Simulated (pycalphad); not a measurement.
Freezing of Li-Al alloys with rising Al

CALPHAD calculation (pycalphad, COST 507 light-alloy database (1999)), 1 atm. The database dates from 1999; later assessments differ in places, in temperatures and in the compounds included. Amounts are mole fractions of atoms.

Scheil-Gulliver runs (no diffusion in the solid, steps of 4 K) beside full equilibrium.

```tsv
alloy	liquidus (K)	Scheil, half solid (K)	Scheil, 80 % solid (K)	Scheil, invariant end (K)	liquid left at that end	equilibrium solidus (K)
Li-31.78Al (wt.%)	638	at the invariant end	at the invariant end	448	0.70	448
Li-51.42Al (wt.%)	781	543	at the invariant end	448	0.44	448
Li-64.76Al (wt.%)	?	?	at the invariant end	448	?	?
```

### Question
What belongs in the gaps?

### Answer

- Li-64.76Al (wt.%), liquidus (K): 901
- Li-64.76Al (wt.%), Scheil, half solid (K): 762
- Li-64.76Al (wt.%), liquid left at that end: 0.24
- Li-64.76Al (wt.%), equilibrium solidus (K): 608
